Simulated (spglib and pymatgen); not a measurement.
## Nb₂Bi₂PbO₉ structure problem

Input:

```xyz
14
Lattice="-1.9824 1.9824 12.5597 1.9824 -1.9824 12.5597 1.9824 1.9824 -12.5597" Properties=species:S:1:pos:R:3 pbc="T T T"
Nb     0.0000     0.0000    10.3560
Nb     0.0000     0.0000    14.7634
Bi     0.0000     0.0000     5.0520
Bi     0.0000     0.0000    20.0674
Pb     0.0000     0.0000     0.0000
O      0.0000     1.9824     2.0063
O      1.9824     0.0000    10.5534
O      1.9824     0.0000     2.0063
O      0.0000     1.9824    10.5534
O      0.0000     1.9824     6.2799
O      1.9824     0.0000     6.2799
O      0.0000     0.0000    12.5597
O      0.0000     0.0000    16.6637
O      0.0000     0.0000     8.4557
```

Determine the space group and list the independent atoms.

Tetragonal, point group 4/mmm, Pearson symbol tI28; the primitive cell holds 14 atoms. Sites, in one of the equivalent choices of origin:

Space group I4/mmm (No. 139); a = 3.9649 Å, b = 3.9649 Å, c = 25.1194 Å, α = 90.00°, β = 90.00°, γ = 90.00°

```tsv
atom	site	symmetry	x	y	z
Nb	4e	4mm	0.0000	0.0000	0.4123
Bi	4e	4mm	0.0000	0.0000	0.2011
Pb	2a	4/mmm	0.0000	0.0000	0.0000
O	8g	2mm.	0.0000	0.5000	0.0799
O	4d	-4m2	0.0000	0.5000	0.2500
O	2b	4/mmm	0.0000	0.0000	0.5000
O	4e	4mm	0.0000	0.0000	0.3366
```

Coordinates from mp-23101 of the Materials Project (computed, not measured). Analysis: spglib and pymatgen, 0.01 Å.
